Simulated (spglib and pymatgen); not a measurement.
**Dy₃Os in Pnma**

Space group Pnma (No. 62); a = 7.3620 Å, b = 9.0226 Å, c = 6.3312 Å, α = 90.00°, β = 90.00°, γ = 90.00°

```tsv
atom	site	symmetry	x	y	z
Dy	8d	1	0.1733	0.0635	0.1696
Dy	4c	.m.	0.0417	0.2500	0.6280
Os	4c	.m.	0.3842	0.2500	0.4646
```

The cell is strained by +2 % along [100]; perpendicular directions and fractional coordinates are kept.

**Question.** Give the symmetry of the changed crystal and its independent sites.

**Answer.** Orthorhombic, point group mmm (order 8, from 8), Pearson symbol oP16. Geometry alone; nothing is said of energy. Sites in one of the equivalent settings:

Space group Pnma (No. 62); a = 7.5093 Å, b = 9.0226 Å, c = 6.3312 Å, α = 90.00°, β = 90.00°, γ = 90.00°

| atom | site | symmetry | x | y | z |
|---|---|---|---|---|---|
| Dy | 8d | 1 | 0.1733 | 0.0635 | 0.1696 |
| Dy | 4c | .m. | 0.0417 | 0.2500 | 0.6280 |
| Os | 4c | .m. | 0.3842 | 0.2500 | 0.4646 |

Coordinates from mp-1189887 of the Materials Project (computed, not measured). Worked out with spglib and pymatgen to 0.01 Å.
